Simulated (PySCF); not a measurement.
Gas-phase reaction: 2 SiH2Br2 + H = 2 Br2 + Si2H5

Method: PySCF energies plus ideal-gas RRHO corrections (1 bar). † marks an energy on the PBE0/def2-TZVP geometry and frequencies; other levels use their own. Open shells (unrestricted): H (multiplicity 2), Si2H5 (multiplicity 2); the rest are closed-shell singlets. B3LYP is the form with VWN-RPA correlation. Br: all electrons, no relativistic terms. Si2H5: computed as isolated molecules; such fragments, hydroxides, amides, oligomers or adducts are transient or little studied in the gas. The harmonic model lacks anharmonicity and excited electronic states, which grow with temperature; levels with a mode under 35 cm⁻¹ are left out. Internal rotation in Si2H5 is treated as a harmonic vibration of one conformer, which makes the entropy rough. Soft modes under 120 cm⁻¹ make the harmonic entropy rough for SiH2Br2.

```tsv
level	ΔE electronic, kJ	ΔH°(298 K), kJ	ΔS°(298 K), J/K	ΔG°(2500 K), kJ
B3LYP/def2-TZVP†	408	413	46	319
M06-2X/def2-TZVP†	463	468	46	374
PBE/def2-SVP	405	410	48	313
PBE0/def2-QZVP†	436	441	46	347
r2SCAN/def2-TZVP†	450	455	46	361
```
ΔH° is lowest at PBE/def2-SVP and highest at M06-2X/def2-TZVP†. No reference value is set beside these.
